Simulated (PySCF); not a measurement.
Gas-phase reaction: 2 SnF₃ + 3 H₂ ⇌ 2 SnH₂F₂ + 2 HF

Method: PySCF energies plus ideal-gas RRHO corrections (1 bar). † marks an energy on the PBE0/def2-TZVP geometry and frequencies; other levels use their own. MP2 and CCSD(T) freeze the core. Open shells (unrestricted): SnF₃ (multiplicity 2); the rest are closed-shell singlets. B3LYP is the form with VWN-RPA correlation. Sn: scalar-relativistic def2 core potential, no spin-orbit coupling. SnF₃, SnH₂F₂: computed as isolated molecules; such fragments, hydroxides, amides, oligomers or adducts are transient or little studied in the gas. MP2 isn't extrapolated to the basis-set limit; its ΔH°(298 K) is -104.4 kJ in def2-SVP and -118.8 kJ in def2-TZVPP. CCSD(T) isn't extrapolated to the basis-set limit; its ΔH°(298 K) is -125.1 kJ in def2-SVP and -129.2 kJ in def2-TZVPP. The harmonic model lacks anharmonicity and excited electronic states, which grow with temperature; levels with a mode under 35 cm⁻¹ are left out.

ΔH° and ΔS° at 298 K: B3LYP/def2-TZVP† -55 kJ, -92 J/K; CCSD(T)/def2-SVP† -125 kJ, -92 J/K; M06-2X/def2-TZVP† -46 kJ, -92 J/K; MP2/def2-SVP† -104 kJ, -92 J/K; PBE/def2-SVP -43 kJ, -98 J/K; PBE/def2-TZVP† -43 kJ, -92 J/K.

With the heat capacities included, give log10 K (1 bar) at 500, 800, 1200, 1800, 2500 K from B3LYP/def2-TZVP†, CCSD(T)/def2-SVP†, M06-2X/def2-TZVP†, MP2/def2-SVP†, PBE/def2-SVP, PBE/def2-TZVP†.


| T (K) | B3LYP/def2-TZVP† | CCSD(T)/def2-SVP† | M06-2X/def2-TZVP† | MP2/def2-SVP† | PBE/def2-SVP | PBE/def2-TZVP† |
|---|---|---|---|---|---|---|
| 500 | 0.8 | 8.1 | -0.2 | 5.9 | -0.8 | -0.4 |
| 800 | -1.6 | 3.0 | -2.2 | 1.6 | -2.7 | -2.4 |
| 1200 | -3.0 | 0.1 | -3.4 | -0.8 | -3.8 | -3.5 |
| 1800 | -3.9 | -1.8 | -4.1 | -2.4 | -4.5 | -4.2 |
| 2500 | -4.3 | -2.8 | -4.5 | -3.3 | -4.8 | -4.5 |
